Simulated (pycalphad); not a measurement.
CALPHAD calculation (pycalphad, COST 507 light-alloy database (1999)), 1 atm. The data set is of 1999 and partly superseded. Not assessed as a whole: an extrapolation from subsystems, which can miss ternary compounds. Amounts are mole fractions of atoms.

**Question.** Give the equilibrium state of Al-4.08Fe-0.45Cu (at.%) at 1100 K.

**Answer.** liquid, fraction 0.965, with 3.4 Fe, 0.47 Cu at.%; AL13FE4, fraction 0.035, with 23.9 Fe, no Cu at.%.

**Question.** Give the equilibrium state of Al-4.08Fe-0.45Cu (at.%) at 700 K.

**Answer.** fcc, fraction 0.827, with <0.01 Fe, 0.54 Cu at.%; AL13FE4, fraction 0.173, with 23.6 Fe, no Cu at.%.

Database names, with the compositions (at.%) that they take in these runs: AL13FE4: Al 76 Fe 24. An entry "none" or "no" means that the model of the phase leaves that element out.
